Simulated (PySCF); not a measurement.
Stepwise substitution at one centre (Al H-SiH3). Gas-phase values, no solvent. Strings in code marks are SMILES.

All values below come from B3LYP-D3(BJ)/def2-TZVP run with PySCF 2.14.0. All candidates: neutral, multiplicity 1. B3LYP has the VWN-RPA correlation part, as in Gaussian. Excitations are Tamm–Dancoff values on a coarser integration grid. The basis has no diffuse functions, so Rydberg states are missing or too high.

T1 excitation (TDA): 2.97 eV
LUMO: -2.58 eV
dipole moment: 0.19 D

Q: Which member has these values?
(A) `[AlH2][SiH3]`
(B) `[SiH3][Al]([SiH3])[SiH3]`
(C) `[SiH3][AlH][SiH3]`

A: C, `[SiH3][AlH][SiH3]`. The others give `[AlH2][SiH3]`: 3.49 eV, -2.30 eV, 0.27 D; `[SiH3][Al]([SiH3])[SiH3]`: 2.86 eV, -2.78 eV, 0.11 D
